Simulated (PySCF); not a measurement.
Gas-phase reaction: GaNH2 + 4 NH ⇌ GaH3.NH3 + 2 N2

Computed with PySCF and rigid-rotor harmonic-oscillator thermochemistry at 1 bar. † marks an energy on the PBE0/def2-TZVP geometry and frequencies. MP2 and CCSD(T) freeze the core. Open shells (unrestricted): NH (multiplicity 3); the rest are closed-shell singlets. Ga: all electrons, no relativistic terms. Adducts (GaH3.NH3) have no counterpoise correction, and HF, PBE, BLYP, B3LYP and PBE0 lack dispersion. GaNH2, GaH3.NH3: computed as isolated molecules; such fragments, hydroxides, amides, oligomers or adducts are transient or little studied in the gas. MP2 isn't extrapolated to the basis-set limit. CCSD(T) isn't extrapolated to the basis-set limit.

M06-2X/def2-TZVP† gives ΔH°(298 K) = -1498 kJ.

Q: What do MP2/def2-TZVPP†, CCSD(T)/def2-SVP†, MP2/def2-SVP† give?

A: MP2/def2-TZVPP†: -1597 kJ; CCSD(T)/def2-SVP†: -1489 kJ; MP2/def2-SVP†: -1591 kJ. For scale, ΔH°(298 K) is -1498 kJ at this level, -1513 kJ at ωB97M-V/def2-TZVP†, and runs from -1889 to -915 kJ over the 20 levels computed.
